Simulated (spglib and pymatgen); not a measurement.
```
CELL_PARAMETERS angstrom
     -2.18415     2.87095     4.33709
      2.18415    -2.87095     4.33709
      2.18415     2.87095    -4.33709
ATOMIC_POSITIONS crystal
  Pr 0.70259 0.20259 0.50000
  Pr 0.29741 0.79741 0.50000
  Ni 0.70974 0.50000 0.20974
  Ni 0.29026 0.50000 0.79026
  Sn 0.00000 0.00000 0.00000
```

Write the same structure as an XYZ file.


```xyz
5
Lattice="-2.1841 2.8710 4.3371 2.1841 -2.8710 4.3371 2.1841 2.8710 -4.3371" Properties=species:S:1:pos:R:3 pbc="T T T"
Pr     0.0000     2.8710     1.7573
Pr     2.1841     0.0000     2.5798
Ni     0.0000     1.2043     4.3371
Ni     2.1841     1.6666     0.0000
Sn     0.0000     0.0000     0.0000
```

Structure: Materials Project mp-1068489, relaxed with DFT. Analysis: spglib and pymatgen, 0.01 Å.
